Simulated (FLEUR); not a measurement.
Input and output of a self-consistent single point for SrTe (Fm-3m, 2 atoms in the cell) (FLEUR).

Method: PBE, all-electron FLAPW (FLEUR), scalar-relativistic valence with spin-orbit coupling in second variation in FLEUR.

```
SrTe
1.0
    0.00000     3.39443     3.39443
    3.39443     0.00000     3.39443
    3.39443     3.39443     0.00000
Sr Te
1 1
Direct
  0.00000   0.00000   0.00000
  0.50000   0.50000   0.50000
```

Reference input (self-consistent single point, DFT, PBE, all-electron FLAPW (FLEUR), scalar-relativistic valence): Kmax = 3.8 1/bohr; GmaxXC = 11.4 1/bohr; xcFunctional = pbe; jspins = 1; l_soc = F; mode = hist; fermiSmearingEnergy = 0.0001 Htr; mesh (inpgen div1-3) = 9 9 9; inpgen gamma flag = false; Gmax = 11.4 1/bohr; numbands = 0; maxIterBroyd = 25. This run's input differs from it in these lines:

```diff
@@ -15,2 +15,3 @@
 &kpt div1=9 div2=9 div3=9 /
+&soc 0.0 0.0 /
 &end /
@@ -28,5 +29,5 @@
       <magnetism jspins="1"/>
-      <soc l_soc="F" theta="0.0" phi="0.0" spav="F"/>
+      <soc l_soc="T" theta="0.0" phi="0.0" spav="F"/>
       <expertModes spex="0" secvar="F"/>
-      <geometryOptimization l_f="T" forcealpha="1.0" forcemix="BFGS" epsdisp="0.00001" epsforce="0.00001"/>
+      <geometryOptimization l_f="F" forcealpha="1.0" forcemix="BFGS" epsdisp="0.00001" epsforce="0.00001"/>
       <ldaU l_linMix="F" mixParam="0.05" spinf="1.0"/>
```

The program printed (abridged):

```
 Iteration:     1   Distance:       3.27028420 me/bohr^3
 Iteration:     2   Distance:       3.02321985 me/bohr^3
 Iteration:     3   Distance:       1.44181975 me/bohr^3
 Iteration:     4   Distance:       0.56716254 me/bohr^3
 Iteration:     5   Distance:       0.49832943 me/bohr^3
   [... 7 lines left out ...]
 Iteration:    13   Distance:       0.00012976 me/bohr^3
 Iteration:    14   Distance:       0.00001086 me/bohr^3
 Iteration:    15   Distance:       0.00001269 me/bohr^3
 Iteration:    16   Distance:       0.00000074 me/bohr^3
 Run finished successfully
 Stop message:
   all done

[file out, last iteration]
             iter=     16
[...]
          total density-effective poten   -1.6465654968E+04
          total charge density-energy d   -2.8145249020E+02
 Updated energy parameters for spin:           1
[...]
 fermi energy and band-weighting factors:
   [... 8 lines left out ...]

[...]
FERMIE:
          first approx. to ef    (T=0)  :   0.165838 htr   (energy of the highest occ. eigenvalue)
          number of occ. states  (T=0)  :       2730
          first approx. to seigv (T=0)  : -32.078894 htr
          sum of weights of occ. states :  26.000000
          sum of semicore charge        :   0.000000 e
FERHIS:  Fermi-Energy by histogram:
          bandgap                     :   0.059563 htr
   [... lines left out ...]
          charge neutrality (T=0)     :   0.000000    (zero if the highest occ. eigenvalue is "entirely" occupied)
 Direct bandgap for spin            1 :    8.5884268368354999E-002  Htr
 ---->    free energy=                     -9976.8929597473 htr
   [... lines left out ...]
 TOTAL FORCE FOR ATOM TYPE=  2  X=  6.415   Y=  6.415   Z=  6.415
                       FX_TOT= 0.000000 FY_TOT= 0.000000 FZ_TOT= 0.000000
No new postions, force convergence required= 0.00001; max force distance= 0.00000
---->    distance of charge densities for spin  1                 it=   16:     0.000001 me/bohr**3
GENERALIZED ANDERSON MIXING: alpha=   0.05000 History-length=15
     ******* it= 16  is completed********
```

The run converged in 16 iterations. Against the reference run the gap on the mesh goes from 1.886 to 1.621 eV.

The starting cell comes from a database of computed structures (which also holds hypothetical and non-ambient phases and stackings), without a prior relaxation at this level. Its lattice was rescaled by a random factor within 2.5 % of one. Values depend on the basis (sphere radii, cutoffs, local orbitals), which need not be converged.

Cost on one core of a shared machine: roughly 4 min.
